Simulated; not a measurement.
CoH+, multiplicity 4 (lowest of 2S+1 = 2, 4, 6 at CCSD(T)/def2-TZVPP on PBE0 minima; our sources give no spin for the ground state, which may be another), most abundant isotopes (58.9332 and 1.0078 u). Constants from fifth-degree fits in 1/R to seven points on the lowest solution found; no spin–orbit coupling, no relativity up to Kr; ω_e x_e and α_e move by some per cent with the fit.

Correlated levels freeze the inner cores; with def2 sets outer-core shells near the valence are correlated too. CBS(a, b) extrapolates the correlation energy as X⁻³ and adds the Hartree–Fock energy of set b.

The values were computed with an electronic-structure code (Gaussian basis) for Hartree–Fock, density functionals and correlated methods.

| level | r_e (Å) | ω_e (cm⁻¹) | ω_e x_e (cm⁻¹) | α_e (cm⁻¹) |
|---|---|---|---|---|
| PBE/def2-TZVPP | 1.5224 | 1862.2 | 33.9 | 0.214 |
| CCSD(T)/CBS(def2-TZVPP, def2-QZVPP) | 1.5026 | 2101.7 | 39.0 | 0.162 |

Problem. Predict ω_e, ω_e x_e, B_e and the fall in zero-point energy on putting deuterium (2.014102 u) for H, at CCSD(T)/CBS(def2-TZVPP, def2-QZVPP).

Solution. 
The curve stays; ρ = √(μ_H/μ_D) = √(0.99088/1.94754) = 0.71329. ω_e scales with ρ: 1499 cm⁻¹; ω_e x_e and B_e with ρ²: 19.9 and 3.834 cm⁻¹. The zero-point energy falls by 297 cm⁻¹, by which D₀ of the deuteride is larger.

The program is an electronic-structure code.
